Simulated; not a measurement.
composition Al13Cu3, cell Al52Cu12, first heated far above this temperature, then brought to it, held near 10 GPa [in the run: it was liquid; mean temperature 1068 K (target 1020 K); density 3.68 g/cm³, volume -10 % from the start cell's; mean pressure 10.8 GPa against a target of 10; one k-point, which a denser mesh shifts by 0.0 GPa in pressure and 0.08 eV/Å in forces]. The atoms began on random sites, so units and networks may differ from a laboratory melt's. Bonds are counted up to Al-Al 3.78 Å, Al-Cu 3.42 Å, Cu-Cu 3.26 Å.

Q: What distribution of Al-Cu-Al angles does PBE run with an electronic-structure code give?

A: mean 98°, standard deviation 33°.
```
angle (°) | p (1/°)
      1.5 |  0.0000
      4.5 |  0.0000
      7.5 |  0.0000
     10.5 |  0.0000
     13.5 |  0.0000
     16.5 |  0.0000
     19.5 |  0.0000
     22.5 |  0.0000
     25.5 |  0.0000
     28.5 |  0.0000
     31.5 |  0.0000
     34.5 |  0.0000
     37.5 |  0.0000
     40.5 |  0.0000
     43.5 |  0.0003
     46.5 | ## 0.0015
     49.5 | ####### 0.0041
     52.5 | ############# 0.0079
     55.5 | #################### 0.0121
     58.5 | ######################### 0.0152
     61.5 | ############################# 0.0178
     64.5 | ############################## 0.0182
     67.5 | ############################ 0.0169
     70.5 | ######################## 0.0146
     73.5 | #################### 0.0120
     76.5 | ############### 0.0094
     79.5 | ############# 0.0081
     82.5 | ########### 0.0068
     85.5 | ########## 0.0059
     88.5 | ########## 0.0059
     91.5 | ######### 0.0054
     94.5 | ########## 0.0059
     97.5 | ########## 0.0059
    100.5 | ########### 0.0067
    103.5 | ############# 0.0078
    106.5 | ############## 0.0083
    109.5 | ############### 0.0091
    112.5 | ################ 0.0098
    115.5 | ################# 0.0104
    118.5 | ################## 0.0108
    121.5 | ################# 0.0104
    124.5 | ################ 0.0098
    127.5 | ################ 0.0097
    130.5 | ############## 0.0087
    133.5 | ############# 0.0078
    136.5 | ############ 0.0071
    139.5 | ########## 0.0061
    142.5 | ######## 0.0050
    145.5 | ######## 0.0049
    148.5 | ####### 0.0040
    151.5 | ###### 0.0037
    154.5 | ###### 0.0034
    157.5 | ##### 0.0031
    160.5 | ##### 0.0028
    163.5 | #### 0.0027
    166.5 | #### 0.0023
    169.5 | ### 0.0019
    172.5 | ### 0.0015
    175.5 | ## 0.0010
    178.5 | # 0.0003
```
